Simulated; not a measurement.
# Se on Rh(100): change of the work function, part 2 of 4

Aim: the work function of Rh(100) at several coverages of Se (bridge site), and the dipole that each adsorbate carries.

Plane-wave DFT, PBE-D3(BJ), built-in PAW.

So far, work function, upper face (eV): step 2 (the clean slab) 5.08.

## Step 3: Adsorbate added, k-mesh 6×6×1, coverage 0.25 ML

System of this step: Se/Rh(100). The cell holds 17 atoms: 16 Rh and 1 Se. Cell: a = 5.374 Å, b = 5.374 Å, c = 26.055 Å, α = 90.0°, β = 90.0°, γ = 90.0°. Vacuum lies along c.

The clean slab as it ended is repeated in the plane and the adsorbate is set on one face; the cell's size fixes the coverage, and the k-mesh shrinks with it to keep the sampling density about even. Adsorbate and upper layers relax, since the dipole depends on the height.

Input file input.yaml:

```yaml
crystal:
  lattice:
    - [5.374011537, 0.0, 0.0]
    - [0.0, 5.374011537, 0.0]
    - [0.0, 0.0, 26.0547098075]
  atoms:
    - { symbol: Rh, position: [0.25, 0.25, 0.3454269906] }
    - { symbol: Rh, position: [0.0, 0.0, 0.4183504664] }
    - { symbol: Rh, position: [0.25, 0.25, 0.4915489187] }
    - { symbol: Rh, position: [0.0, 0.0, 0.5624351524] }
    - { symbol: Rh, position: [0.25, 0.75, 0.3454269906] }
    - { symbol: Rh, position: [0.0, 0.5, 0.4183504664] }
    - { symbol: Rh, position: [0.25, 0.75, 0.4915489187] }
    - { symbol: Rh, position: [0.0, 0.5, 0.5624351524] }
    - { symbol: Rh, position: [0.75, 0.25, 0.3454269906] }
    - { symbol: Rh, position: [0.5, 0.0, 0.4183504664] }
    - { symbol: Rh, position: [0.75, 0.25, 0.4915489187] }
    - { symbol: Rh, position: [0.5, 0.0, 0.5624351524] }
    - { symbol: Rh, position: [0.75, 0.75, 0.3454269906] }
    - { symbol: Rh, position: [0.5, 0.5, 0.4183504664] }
    - { symbol: Rh, position: [0.75, 0.75, 0.4915489187] }
    - { symbol: Rh, position: [0.5, 0.5, 0.5624351524] }
    - { symbol: Se, position: [0.25, 0.0, 0.6545730094] }
kpoints:
  mp_grid: { grid: [6, 6, 1] }
hamiltonian:
  xc: pbe
  dispersion: d3bj
scf:
  occupations: { method: fermi_dirac, width: 0.1 }
  convergence: { dr2_threshold: 1.0e-08 }
efield:
  axis: 3
  dipole_correction: true
  ramp_position: 0.97
  ramp_width: 0.06
relax:
  f_tol: 0.02
  max_steps: 60
  constraints: [{ sites: [0, 1, 4, 5, 8, 9, 12, 13] }]
output:
  bader: true
  dos: { projected: true, e_range: [-8, 4] }
  write_potential: true
  write_density: true
  volumetric_format: npy
  elf: true
```

Launch:

```
$ dft run input.yaml --threads 4 --pin off --max-ram 12288MiB --backend cpu --events-out ev --progress --plain --runs-dir out
```

Numbers of over 12 decimals in the logs are rounded to 6 here.

The program printed:

```text
[...]
Crystal: 17 atoms, lattice volume = 752.460 Å³
Basis set: ecut = 420 eV, 14623 PW (Γ), exchange–correlation on 72×72×360 points (8 copies of the dense FFT grid, shifted against one another)
Bands: 173, of which v1, the nominal top of the filled ones, is band 144 counted from 1 (143 counted from 0)
Symmetry: 4 space group operations
[...]
k-points: 16 of 36
[...]
SCF iter   1: F=—  HF=-107915.406452 eV  |F-HF|=—  |Δ(HF+E_count)|=         —  Δρ=5.95e-3  dr2=1.73e0  ethr=1.77e-3  p=-0.074 e·Å  D=-1.77e-2 V/Å  ΔV_dip=0.46 eV  dr2_dipole=4.64e-1  V_vac-E_F(+/−)=5.22/4.76 eV  ⟨swp⟩=7.7  Hψ=11738  notcnv=0  defer=65
[...]
SCF iter  10: F=-107915.387211 eV  HF=-107915.387211 eV  |F-HF|=8.71e-8  |Δ(HF+E_count)|=   2.02e-7  Δρ=7.49e-7  dr2=7.08e-9  ethr=3.47e-12  p=-0.069 e·Å  D=-1.66e-2 V/Å  ΔV_dip=0.43 eV  dr2_dipole=2.27e-10  V_vac-E_F(+/−)=5.51/5.08 eV  ⟨swp⟩=18.4  Hψ=22203  notcnv=0
SCF 1 converged in 10 iterations: F = -107915.387211 eV  dr2 = 7.08e-9
[...]
relax step   1: F+E_penalty+E_count = -107915.38721064 eV  Δ(F+E_penalty+E_count) = +0.000e0 eV  max|allowed force component| = 3.372e0 eV/Å  Δτ_max = 0.0000 Å  (10 SCF iters, accepted)
[...]
SCF iter  11: F=-107916.133386 eV  HF=-107916.133386 eV  |F-HF|=2.30e-8  |Δ(HF+E_count)|=   4.11e-8  Δρ=4.40e-7  dr2=2.49e-9  ethr=3.47e-12  p=-0.027 e·Å  D=-6.55e-3 V/Å  ΔV_dip=0.17 eV  dr2_dipole=1.05e-11  V_vac-E_F(+/−)=5.24/5.07 eV  ⟨swp⟩=15.1  Hψ=19684  notcnv=0
SCF 2 converged in 11 iterations: F = -107916.133386 eV  dr2 = 2.49e-9
relax step   2: F+E_penalty+E_count = -107916.13338646 eV  Δ(F+E_penalty+E_count) = -7.462e-1 eV  max|allowed force component| = 2.537e0 eV/Å  Δτ_max = 0.1949 Å  (11 SCF iters, accepted)
SCF iter   1: F=—  HF=-107916.526509 eV  |F-HF|=—  |Δ(HF+E_count)|=         —  Δρ=4.45e-3  dr2=3.44e-1  ethr=1.64e-3  p=-0.027 e·Å  D=-6.55e-3 V/Å  ΔV_dip=0.17 eV  dr2_dipole=4.73e-2  V_vac-E_F(+/−)=5.24/5.07 eV  ⟨swp⟩=3.9  Hψ=5986  notcnv=0  defer=92
[...]
SCF iter  10: F=-107916.483253 eV  HF=-107916.483253 eV  |F-HF|=6.87e-8  |Δ(HF+E_count)|=   1.21e-7  Δρ=7.51e-7  dr2=7.51e-9  ethr=3.47e-12  p=0.010 e·Å  D=2.48e-3 V/Å  ΔV_dip=-0.06 eV  dr2_dipole=7.57e-12  V_vac-E_F(+/−)=5.00/5.06 eV  ⟨swp⟩=15.6  Hψ=20194  notcnv=0
SCF 3 converged in 10 iterations: F = -107916.483253 eV  dr2 = 7.51e-9
relax step   3: F+E_penalty+E_count = -107916.48325302 eV  Δ(F+E_penalty+E_count) = -3.499e-1 eV  max|allowed force component| = 4.977e-1 eV/Å  Δτ_max = 0.1949 Å  (10 SCF iters, accepted)
[...]
relax step   4: F+E_penalty+E_count = -107916.52438804 eV  Δ(F+E_penalty+E_count) = -4.114e-2 eV  max|allowed force component| = 2.256e-1 eV/Å  Δτ_max = 0.1655 Å  (10 SCF iters, accepted)
SCF iter   1: F=—  HF=-107916.545761 eV  |F-HF|=—  |Δ(HF+E_count)|=         —  Δρ=2.76e-3  dr2=1.57e-1  ethr=3.60e-4  p=0.014 e·Å  D=3.34e-3 V/Å  ΔV_dip=-0.09 eV  dr2_dipole=4.00e-2  V_vac-E_F(+/−)=4.98/5.06 eV  ⟨swp⟩=3.3  Hψ=5034  notcnv=0  defer=111
[...]
SCF iter  10: F=-107916.539253 eV  HF=-107916.539253 eV  |F-HF|=1.40e-8  |Δ(HF+E_count)|=   1.35e-7  Δρ=3.68e-7  dr2=2.26e-9  ethr=3.47e-12  p=0.013 e·Å  D=3.21e-3 V/Å  ΔV_dip=-0.08 eV  dr2_dipole=8.62e-11  V_vac-E_F(+/−)=4.98/5.06 eV  ⟨swp⟩=14.6  Hψ=19289  notcnv=0
SCF 5 converged in 10 iterations: F = -107916.539253 eV  dr2 = 2.26e-9
relax step   5: F+E_penalty+E_count = -107916.53925269 eV  Δ(F+E_penalty+E_count) = -1.486e-2 eV  max|allowed force component| = 1.466e-2 eV/Å  Δτ_max = 0.0489 Å  (10 SCF iters, accepted)
NSCF: frozen V_eff on 16 k-points
[...]
SCF converged after 10 iterations
Free energy (F): -107916.539253 eV
[...]
Internal energy: -107915.603593 eV  (E = F + TS)
E sigma→0 (E₀):  -107916.071423 eV
Entropy (-TS):   -0.935660 eV (-55.039 meV/atom)
Fermi energy:    3.419012 eV
Dipole field:    D = 0.003200 V/Å  (p = 0.013309 e·Å, saw-weighted, corrected)
Work function:   Φ+ = 4.9770 eV   Φ− = 5.0604 eV
[...]
--- Forces (eV/Å), atoms counted from 1 ---
  atom   1  Rh     0.00000000    -0.00791322     0.45059618
  atom   2  Rh    -0.01199818     0.00000000    -0.32501297
  atom   3  Rh     0.00000000    -0.01342972     0.00942566
  atom   4  Rh    -0.00485634     0.00000000     0.00957340
  atom   5  Rh     0.00000000     0.00791322     0.45059618
  atom   6  Rh     0.03128306     0.00000000    -0.50773941
  atom   7  Rh     0.00000000     0.01342972     0.00942566
  atom   8  Rh     0.01466016     0.00000000    -0.00028966
  atom   9  Rh     0.00000000     0.00022878     0.37582055
  atom  10  Rh     0.01199818     0.00000000    -0.32501297
  atom  11  Rh     0.00000000     0.00180659    -0.01244419
  atom  12  Rh     0.00485634     0.00000000     0.00957340
  atom  13  Rh     0.00000000    -0.00022878     0.37582055
  atom  14  Rh    -0.03128306     0.00000000    -0.50773941
  atom  15  Rh     0.00000000    -0.00180659    -0.01244419
  atom  16  Rh    -0.01466016     0.00000000    -0.00028966
  atom  17  Se     0.00000000     0.00000000     0.00015010
  max |Σ_I F_I| component: 9.18e-6 eV/Å
--- Band table (eV; the first three rows and the last of 16) ---
  k-point 0: bands = [... 140 lower, 3.6033, 3.7645, 3.7655, 3.7970, 3.8290, 3.8777, 3.8864, 3.8918, ... 25 higher]
  k-point 1: bands = [... 140 lower, 3.4942, 3.5949, 3.6250, 3.6456, 3.6889, 3.7473, 3.7593, 3.8985, ... 25 higher]
  k-point 2: bands = [... 140 lower, 3.2757, 3.3766, 3.3965, 3.4714, 3.4729, 3.6030, 3.6825, 3.8127, ... 25 higher]
  k-point 15: bands = [... 140 lower, 2.4373, 2.4664, 2.5130, 2.9015, 2.9216, 2.9808, 2.9935, 3.0547, ... 25 higher]
--- Relaxed structure (5 steps of the walk, 5 accepted, 0 SCFs on fresh bases) ---
  F+E_penalty+E_count = -107916.53925269 eV   max|allowed force component| = 1.466e-2 eV/Å
  atoms:
    - { symbol: Rh, position: [0.25, 0.25, 0.3454269906] }
    - { symbol: Rh, position: [0.0, 0.0, 0.4183504664] }
    - { symbol: Rh, position: [0.25, 0.251715, 0.490949] }
    - { symbol: Rh, position: [-0.00838158, 0.0, 0.563452] }
    - { symbol: Rh, position: [0.25, 0.75, 0.3454269906] }
    - { symbol: Rh, position: [0.0, 0.5, 0.4183504664] }
    - { symbol: Rh, position: [0.25, 0.748285, 0.490949] }
    - { symbol: Rh, position: [0.000260111, 0.5, 0.563158] }
    - { symbol: Rh, position: [0.75, 0.25, 0.3454269906] }
    - { symbol: Rh, position: [0.5, 0.0, 0.4183504664] }
    - { symbol: Rh, position: [0.75, 0.251471, 0.491948] }
    - { symbol: Rh, position: [0.508382, 0.0, 0.563452] }
    - { symbol: Rh, position: [0.75, 0.75, 0.3454269906] }
    - { symbol: Rh, position: [0.5, 0.5, 0.4183504664] }
    - { symbol: Rh, position: [0.75, 0.748529, 0.491948] }
    - { symbol: Rh, position: [0.499740, 0.5, 0.563158] }
    - { symbol: Se, position: [0.25, 0.0, 0.635135] }
--- Bader charges: 17 sites ---
  site symbol  charge [e]  shift [e]
     0     Rh     -0.0383     0.0001
     1     Rh      0.0375     0.0001
     2     Rh      0.0443     0.0001
     3     Rh      0.0026     0.0017
     4     Rh     -0.0383     0.0001
     5     Rh      0.0438     0.0001
     6     Rh      0.0443     0.0001
     7     Rh      0.0125     0.0001
     8     Rh     -0.0467     0.0001
     9     Rh      0.0375     0.0001
    10     Rh      0.0104     0.0000
    11     Rh      0.0025     0.0017
    12     Rh     -0.0467     0.0001
    13     Rh      0.0438     0.0001
    14     Rh      0.0104     0.0000
    15     Rh      0.0125     0.0001
    16     Se     -0.1319     0.0034
  estimated error of the sums over rays = 5.4e-4 e
```

The job ended after 10 min (4 threads of Arm Neoverse N1, shared host; peak memory 3.7 GiB).

Step by step:

| step | energy less that of the first step (eV) | largest force component (eV/Å) |
| --- | --- | --- |
| 1 | 0.0000 | 3.3723 |
| 2 | -0.7462 | 2.5374 |
| 3 | -1.0960 | 0.4977 |
| 4 | -1.1372 | 0.2256 |
| 5 | -1.1520 | 0.0147 |

The run keeps the 4 symmetry operations that it works with, so distortions that break them were not tested.

The atoms that moved most (Å):

| atom | dx | dy | dz | length |
| --- | --- | --- | --- | --- |
| Se17 | 0.000 | 0.000 | -0.506 | 0.506 |
| Rh12 | 0.045 | 0.000 | 0.026 | 0.052 |
| Rh4 | -0.045 | 0.000 | 0.026 | 0.052 |
| Rh16 | -0.001 | 0.000 | 0.019 | 0.019 |
| Rh8 | 0.001 | 0.000 | 0.019 | 0.019 |
| Rh7 | 0.000 | -0.009 | -0.016 | 0.018 |
| Rh3 | 0.000 | 0.009 | -0.016 | 0.018 |
| Rh11 | 0.000 | 0.008 | 0.010 | 0.013 |

Final coordinates:

```cif
data_structure
_symmetry_space_group_name_H-M 'P 1'
_symmetry_Int_Tables_number 1
_cell_length_a 5.3740
_cell_length_b 5.3740
_cell_length_c 26.0547
_cell_angle_alpha 90.000
_cell_angle_beta 90.000
_cell_angle_gamma 90.000
_cell_volume 752.46
loop_
_atom_site_label
_atom_site_type_symbol
_atom_site_fract_x
_atom_site_fract_y
_atom_site_fract_z
_atom_site_occupancy
Rh1 Rh 0.25000 0.25000 0.34543 1
Rh2 Rh 0.00000 0.00000 0.41835 1
Rh3 Rh 0.25000 0.25171 0.49095 1
Rh4 Rh 0.99162 0.00000 0.56345 1
Rh5 Rh 0.25000 0.75000 0.34543 1
Rh6 Rh 0.00000 0.50000 0.41835 1
Rh7 Rh 0.25000 0.74829 0.49095 1
Rh8 Rh 0.00026 0.50000 0.56316 1
Rh9 Rh 0.75000 0.25000 0.34543 1
Rh10 Rh 0.50000 0.00000 0.41835 1
Rh11 Rh 0.75000 0.25147 0.49195 1
Rh12 Rh 0.50838 0.00000 0.56345 1
Rh13 Rh 0.75000 0.75000 0.34543 1
Rh14 Rh 0.50000 0.50000 0.41835 1
Rh15 Rh 0.75000 0.74853 0.49195 1
Rh16 Rh 0.49974 0.50000 0.56316 1
Se17 Se 0.25000 0.00000 0.63514 1
```

Numbers from this step:

```
energy at zero smearing        : -107916.0714 eV
work function, upper face      : 4.977 eV
work function, lower face      : 5.060 eV
dipole along the normal        : 0.01331 e·Å
step between the vacuum levels : -0.08339 eV
```

Running mean over 1.9 Å of the planar mean; the ramp of the sawtooth is left out. Table of electron's electrostatic potential energy less the Fermi level by z:

z (Å), electron's electrostatic potential energy less the Fermi level (eV) and a bar from the least value:
```
      3.5        5.1 ##############################
      4.0        5.1 ##############################
      4.5        5.1 ##############################
      5.0        5.1 ##############################
      5.5        5.0 ##############################
      6.0        5.0 ##############################
      6.5        4.9 ##############################
      7.0        4.4 #############################
      7.5        2.2 #########################
      8.0       -3.6 ################
      8.5       -9.8 ######
      9.0      -12.4 ##
      9.5      -12.8 #
     10.0      -13.0 #
     10.5      -13.1 #
     11.0      -13.2 
     11.5      -13.2 
     12.0      -13.2 
     12.5      -13.2 
     13.0      -13.3 
     13.5      -13.5 
     14.0      -13.4 
     14.5      -13.0 #
     15.0      -11.7 ###
     15.5       -7.2 ##########
     16.0       -1.4 ####################
     16.5        1.6 ########################
     17.0        2.7 ##########################
     17.5        3.5 ############################
     18.0        4.3 #############################
     18.5        4.8 ##############################
     19.0        4.9 ##############################
     19.5        5.0 ##############################
     20.0        5.0 ##############################
     20.5        5.0 ##############################
     21.0        5.0 ##############################
     21.5        5.0 ##############################
     22.0        5.0 ##############################
     22.5        5.0 ##############################
     23.0        5.0 ##############################
```

The density of states has structure finer than the step of the table below, so its rows give means over 0.5 eV, whole bins alone (the curve runs from -8 to 1.98 eV). Peaks (eV: height): -4.09: 49.7, -3.79: 37.1, -2.80: 37.9, -2.56: 51.6, -2.32: 45.0, -1.59: 46.7, 0.57: 37.7.

Density of states against energy, zero at the Fermi level; means over each step:

| energy (eV) | density of states (states/eV a cell) |
| --- | --- |
| -7.5 | 0.00244 |
| -7.0 | 0.975 |
| -6.5 | 1.34 |
| -6.0 | 3.55 |
| -5.5 | 19.6 |
| -5.0 | 24.3 |
| -4.5 | 23.8 |
| -4.0 | 24.5 |
| -3.5 | 20.5 |
| -3.0 | 23.2 |
| -2.5 | 32.9 |
| -2.0 | 22.4 |
| -1.5 | 29.7 |
| -1.0 | 25.3 |
| -0.5 | 28.1 |
| 0.0 | 28.5 |
| 0.5 | 27.3 |
| 1.0 | 9.89 |
| 1.5 | 5.74 |

Projected DOS per atom over height of the atomic layer and energy from the Fermi level. Layers: Rh4 Rh4 Rh4 Rh4 Se from below.

Values in states/eV, 22 rows by 5 columns, each cell a mean:
```
0.29 0.27 0.25 0.29 0.34
0.38 0.27 0.26 0.36 0.39
0.89 0.91 0.90 0.95 0.82
1.69 1.80 1.88 1.45 0.89
2.19 1.59 1.44 1.80 0.55
2.36 1.36 1.16 1.92 0.54
1.86 1.33 1.28 1.78 0.43
2.41 1.31 1.29 1.76 0.54
1.82 0.91 0.94 1.68 0.79
1.99 1.39 1.43 1.90 0.82
1.68 1.98 2.36 1.60 0.80
1.25 1.43 1.41 1.32 1.05
1.25 1.22 1.11 1.29 1.15
1.41 1.59 1.24 1.64 1.19
1.22 1.79 1.43 1.37 0.86
0.59 1.99 2.30 1.06 0.49
0.36 1.68 1.98 0.77 0.45
0.07 0.36 0.47 0.14 0.07
0.03 0.13 0.15 0.04 0.02
0.02 0.11 0.12 0.03 0.02
0.01 0.02 0.02 0.01 0.00
0.00 0.00 0.00 0.00 0.00
```
Columns: height of the atomic layer (Å) from 9 to 16.5; rows upwards: energy from the Fermi level (eV) from -7.96 to 1.95.

Electrostatic potential energy in the ca plane at fractional y = 0.000, with atoms of Rh and Se within 0.2 Å of it. With pseudopotentials it is smooth inside the atoms' cores, unlike the true potential.

Values in eV, 8 rows by 16 columns, each cell a mean:
```
  8   6 -11 -61  -7   5 -26 -58   1   8   8   8   8   8   8   8
  7   3   3  -5   3   3   0  -6   6   8   8   8   8   8   8   8
  7   4   1 -17   2   4  -5 -18   5   8   8   8   8   8   8   8
  8   7 -16 -72 -11   6 -33 -68  -1   7   8   8   8   8   8   8
  8   6 -11 -61  -7   5 -21 -53  -7  -6   7   8   8   8   8   8
  7   3   3  -4   3   3   3  -3 -11 -10   3   8   8   8   8   8
  7   4   1 -17   2   4  -1 -13 -11 -12   4   8   8   8   8   8
  8   7 -16 -72 -11   6 -29 -65  -5   0   7   8   8   8   8   8
```
Columns run along c (16.0 Å, from fractional 0.29 to 0.91 of the cell; values clipped at the 3rd and 97th percentile), rows up along a (5.4 Å). Atoms in or near the plane, at fractional coordinates: Rh at (0.42, 0.00), Rh at (0.56, 0.99), Rh at (0.42, 0.50), Rh at (0.56, 0.51), Se at (0.64, 0.25).

ELF in the ca plane at fractional y = 0.000, with atoms of Rh and Se within 0.2 Å of it. It is the smooth field of the valence electrons, not physical close to the nuclei.

Ten even steps from '0' (0.00) to '9' (0.87), each cell a mean:
```
12222225888522222378874233321100000000000000
12222223565322222246652211100000000000000000
22332222232233233223332210000000000000000000
22332222222333333322332210000000000000000000
12222222343222233234432210000000000000000000
12222224787422222268863222211000000000000000
12222226888622222378874345543100000000000000
12222225888522222478863578886420000000000000
12222223565322222245535888998631000000000000
22332222232233222222237744899742000000000000
22332222222333322222247623799852000000000000
12222222343222222223336866999741000000000000
12222224787422222357754788987531000000000000
11222226888622222478873467765310000000000000
```
Columns run along c (16.0 Å, from fractional 0.29 to 0.91 of the cell), rows up along a (5.4 Å). Atoms in or near the plane, at fractional coordinates: Rh at (0.42, 0.00), Rh at (0.56, 0.99), Rh at (0.42, 0.50), Rh at (0.56, 0.51), Se at (0.64, 0.25).

Valence density in the ca plane at fractional y = 0.000, with atoms of Rh and Se within 0.2 Å of it. It is the smooth field of the valence electrons, not physical close to the nuclei.

Ten steps, logarithmic in the rise over the least value, from '0' (0 e/Å³) to '9' (29 e/Å³), each cell a mean:
```
00000124777421111367763100000000000000000000
00011112454211111245541000000000000000000000
00111111222111111122211000000000000000000000
00111111111111111112210000000000000000000000
00011112343211111134431000000000000000000000
00001114676311111257752100000000000000000000
00000125787521011368863110000000000000000000
00000124777421111367753222100000000000000000
00011112454211111235532344310000000000000000
00111111222111111112222588621000000000000000
00111111111111111111112599621000000000000000
00011112343211111123322466421000000000000000
00001113676311111256642222210000000000000000
00000125787521011368863111000000000000000000
```
Columns run along c (16.0 Å, from fractional 0.29 to 0.91 of the cell), rows up along a (5.4 Å). Atoms in or near the plane, at fractional coordinates: Rh at (0.42, 0.00), Rh at (0.56, 0.99), Rh at (0.42, 0.50), Rh at (0.56, 0.51), Se at (0.64, 0.25).

The relaxation took 5 steps and lowered the energy by 1.2 eV; the largest force on the free atoms ends at 0.015 eV/Å.

By hand: a sheet of dipoles makes a step −p/(ε₀A) in the electron's potential. With e/ε₀ = 180.95 V·Å, p = 0.01331 e·Å and A = 28.88 Å², that is −180.95 × (0.01331) / 28.88 = -0.083 eV, and the two vacuum levels of the run differ by -0.083 eV.

The covered face has 4.98 eV, -0.10 eV against the clean one; the bare back face has moved by -0.02 eV, a measure of how thin the slab is.

(Part 2 of 4 ends here.)

[Logs are printed without paths, hosts, clocks, repeated set-up lines and the standing remarks that a program may print on its own settings, such as how far it seeks lower states.]

[Hosts, paths, dates, database ids (printed as entryN), source tags and the programs' standing remarks are cut or masked in the printed files.]

[Maps of the electrostatic potential energy from the program leave out the sawtooth potential of an applied field or a dipole correction, so their vacuum need not be flat; planar profiles and work functions include it.]

[The density of states shown here was stored with 400 of the rows of the run's finer table, so its peaks can read low, often by over a quarter, or be missed, and its means over a window can be off by a tenth or more.]
